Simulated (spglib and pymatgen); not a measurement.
**Dy3GaCoSe7: one structure**

Space group P6₃ (No. 173); a = b = 9.981 Å, c = 6.449 Å, α = β = 90.00°, γ = 120.00°

| atom | site | symmetry | x | y | z |
|---|---|---|---|---|---|
| Dy | 6c | 1 | 0.1583 | 0.3728 | 0.1774 |
| Ga | 2b | 3.. | 0.6667 | 0.3333 | 0.1017 |
| Co | 2a | 3.. | 0.0000 | 0.0000 | 0.0088 |
| Se | 6c | 1 | 0.0812 | 0.5622 | 0.4453 |
| Se | 2b | 3.. | 0.6667 | 0.3333 | 0.4735 |
| Se | 6c | 1 | 0.2282 | 0.1286 | 0.2649 |

Which reflections appear in the electron diffraction pattern down [100]?

one of each Friedel pair, out to 0.46 1/Å (kinematic intensities, thin crystal, no double diffraction; above 0.5 % of the strongest):

```tsv
hkl	g (1/Å)	d (Å)	I (%)
010	0.116	8.644	4.5
011	0.193	5.169	9.7
0 1 -1	0.193	5.169	9.7
020	0.231	4.322	4.2
021	0.279	3.590	48
0 2 -1	0.279	3.590	48
002	0.310	3.225	31
012	0.331	3.021	26
0 1 -2	0.331	3.021	26
030	0.347	2.881	9.2
031	0.380	2.631	86
0 3 -1	0.380	2.631	86
022	0.387	2.585	100
0 2 -2	0.387	2.585	100
040	0.463	2.161	15
```

Coordinates from mp-1191417 of the Materials Project (computed, not measured). By spglib and pymatgen, symprec 0.01 Å.
